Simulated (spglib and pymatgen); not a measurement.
This cell was written in a non-standard basis with a shifted origin.

```
HoSeO3F
1.0
   -1.07757    -6.96449     7.16002
   -5.56231     6.96449    -7.16002
    6.63988    -6.96449     0.00000
F Ho O Se
4 4 12 4
Direct
  0.55822   0.87818   0.07954
  0.39358   0.26372   0.12972
  0.82116   0.64112   0.84248
  0.65652   0.02666   0.89266
  0.60705   0.27589   0.16965
  0.60769   0.62895   0.80255
  0.38753   0.55637   0.45013
  0.82721   0.34847   0.52207
  0.08716   0.21212   0.07156
  0.90245   0.09959   0.30654
  0.23868   0.30382   0.51174
  0.12758   0.69272   0.90064
  0.30806   0.29295   0.81193
  0.97606   0.60102   0.46046
  0.74899   0.74195   0.60236
  0.77866   0.98387   0.53225
  0.31229   0.80525   0.66566
  0.43608   0.92097   0.43995
  0.90668   0.61189   0.16027
  0.46575   0.16289   0.36984
  0.87536   0.93120   0.31551
  0.07662   0.21088   0.89393
  0.33938   0.97364   0.65669
  0.13812   0.69396   0.07827
```

Task: What is the symmetry of this crystal? Give space group, standard cell and sites.

Result: Monoclinic, point group 2/m, Pearson symbol mP24; the primitive cell holds 24 atoms. Sites, in one of the equivalent choices of origin:

Space group P2₁/c (No. 14); a = 6.6399 Å, b = 6.9645 Å, c = 7.2406 Å, α = γ = 90.00°, β = 98.56°

```json
[
 {"atom": "Ho", "site": "4e", "symmetry": "1", "x": "0.1399", "y": "0.6402", "z": "0.3238"},
 {"atom": "Se", "site": "4e", "symmetry": "1", "x": "0.3506", "y": "0.1186", "z": "0.2892"},
 {"atom": "O", "site": "4e", "symmetry": "1", "x": "0.1742", "y": "0.3055", "z": "0.2799"},
 {"atom": "O", "site": "4e", "symmetry": "1", "x": "0.5147", "y": "0.1860", "z": "0.1398"},
 {"atom": "O", "site": "4e", "symmetry": "1", "x": "0.1733", "y": "0.9684", "z": "0.1479"},
 {"atom": "F", "site": "4e", "symmetry": "1", "x": "0.1677", "y": "0.6185", "z": "0.0251"}
]
```

The structure is the DFT-relaxed one (GGA, GGA+U or r2SCAN) of Materials Project entry mp-558538. Analysis: spglib and pymatgen, 0.01 Å.
